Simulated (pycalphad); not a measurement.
An equivalent pycalphad script:

```python
from pycalphad import Database, equilibrium, calculate, variables as v
import numpy as np
db = Database('COST507.tdb')
comps = ['SN', 'AL', 'VA']
phases = ['BCT_A5', 'FCC_A1', 'LIQUID']
eq = equilibrium(db, comps, phases, {v.X('AL'): 0.258, v.T: np.arange(650, 299, -10), v.P: 101325, v.N: 1}, output=['HM', 'SM'])
```

All values are pycalphad results on the COST 507 light-alloy database (1999) (1 atm), not direct measurements. The data set is of 1999 and partly superseded. Amounts are mole fractions of atoms.

Results at three of the temperatures:

```
T = 650.00 K, P = 101325 Pa, N = 1 mol of atoms
G = -35567 J/mol, H = 17035 J/mol, S = 80.93 J/(mol K)  (SER reference)
chemical potentials (J/mol): Sn -40153, Al -22378
phase             fraction      x(Sn)      x(Al)
LIQUID              0.8197     0.9051     0.0949
FCC_A1              0.1803     0.0004     0.9996
```

```
T = 330.00 K, P = 101325 Pa, N = 1 mol of atoms
G = -14986 J/mol, H = 854 J/mol, S = 48.00 J/(mol K)  (SER reference)
chemical potentials (J/mol): Sn -16935, Al -9379
phase             fraction      x(Sn)      x(Al)
BCT_A5              0.7423     0.9995   0.000463
FCC_A1              0.2577   6.89e-08     1.0000
```

```
T = 320.00 K, P = 101325 Pa, N = 1 mol of atoms
G = -14510 J/mol, H = 584 J/mol, S = 47.17 J/(mol K)  (SER reference)
chemical potentials (J/mol): Sn -16400, Al -9075
phase             fraction      x(Sn)      x(Al)
BCT_A5              0.7423     0.9996   0.000351
FCC_A1              0.2577   3.86e-08     1.0000
```

Changes of the phase set, refined by bisection:

```
T (K)     phases above     phases below
-----  ---------------  ---------------
502.4  FCC_A1 + LIQUID  BCT_A5 + FCC_A1
```

FCC_A1 is fcc; BCT_A5 is bct (Sn).
